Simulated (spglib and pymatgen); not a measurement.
**TaAlCu in Amm2**

Space group Amm2 (No. 38); a = 8.029 Å, b = 5.030 Å, c = 8.519 Å, α = β = γ = 90.00°

```csv
atom,site,symmetry,x,y,z
Ta,4c,.m.,0.1887,0.0000,0.6647
Ta,4c,.m.,0.3165,0.0000,0.3374
Al,4c,.m.,0.2626,0.0000,0.0055
Al,4d,m..,0.0000,0.2420,0.4073
Cu,2a,mm2,0.0000,0.0000,0.1625
Cu,4e,m..,0.5000,0.2602,0.0891
Cu,2b,mm2,0.5000,0.5000,0.3297
```

Problem. Generate every atomic position in the conventional cell.

Solution. 24 atoms, in fractional coordinates:

| atom | x | y | z |
|---|---|---|---|
| Ta | 0.1887 | 0.0000 | 0.6647 |
| Ta | 0.1887 | 0.5000 | 0.1647 |
| Ta | 0.8113 | 0.0000 | 0.6647 |
| Ta | 0.8113 | 0.5000 | 0.1647 |
| Ta | 0.3165 | 0.0000 | 0.3374 |
| Ta | 0.3165 | 0.5000 | 0.8374 |
| Ta | 0.6835 | 0.0000 | 0.3374 |
| Ta | 0.6835 | 0.5000 | 0.8374 |
| Al | 0.2626 | 0.0000 | 0.0055 |
| Al | 0.2626 | 0.5000 | 0.5055 |
| Al | 0.7374 | 0.0000 | 0.0055 |
| Al | 0.7374 | 0.5000 | 0.5055 |
| Al | 0.0000 | 0.2420 | 0.4073 |
| Al | 0.0000 | 0.2580 | 0.9073 |
| Al | 0.0000 | 0.7420 | 0.9073 |
| Al | 0.0000 | 0.7580 | 0.4073 |
| Cu | 0.0000 | 0.0000 | 0.1625 |
| Cu | 0.0000 | 0.5000 | 0.6625 |
| Cu | 0.5000 | 0.2398 | 0.5891 |
| Cu | 0.5000 | 0.2602 | 0.0891 |
| Cu | 0.5000 | 0.7398 | 0.0891 |
| Cu | 0.5000 | 0.7602 | 0.5891 |
| Cu | 0.5000 | 0.0000 | 0.8297 |
| Cu | 0.5000 | 0.5000 | 0.3297 |

Coordinates from mp-1218096 of the Materials Project (computed, not measured). Worked out with spglib and pymatgen to 0.01 Å.
